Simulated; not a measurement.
Si, cell Si64, brought to this temperature after a much hotter stage [in the run: it was liquid; mean temperature 2126 K (target 2110 K); density 2.46 g/cm³; mean pressure 0.8 GPa against a target of 0; one k-point, which a denser mesh shifts by 0.1 GPa in pressure and 0.10 eV/Å in forces]. 

Problem. Sketch as numbers the mass-weighted velocity spectrum (vibrational or phonon density of states, unit area over THz) that PBE gives.

Solution. 
| f (THz) | total |
|---|---|
| 0.4 | 0.20 |
| 1.3 | 0.15 |
| 2.2 | 0.10 |
| 3.2 | 0.081 |
| 4.1 | 0.075 |
| 5.1 | 0.069 |
| 6.0 | 0.068 |
| 6.9 | 0.061 |
| 7.9 | 0.062 |
| 8.8 | 0.053 |
| 9.8 | 0.043 |
| 10.7 | 0.033 |
| 11.7 | 0.024 |
| 12.6 | 0.017 |
| 13.5 | 0.013 |
| 14.5 | 0.010 |
| 15.4 | 0.007 |
| 16.4 | 0.006 |
| 17.3 | 0.004 |
| 18.2 | 0.003 |
| 19.2 | 0.003 |
| 20.1 | 0.002 |
| 21.1 | 0.001 |
| 22.0 | 0.001 |
| 23.0 | 0.001 |
Each row is the mean over a bin 0.9 THz wide; the run resolves 0.5 THz.
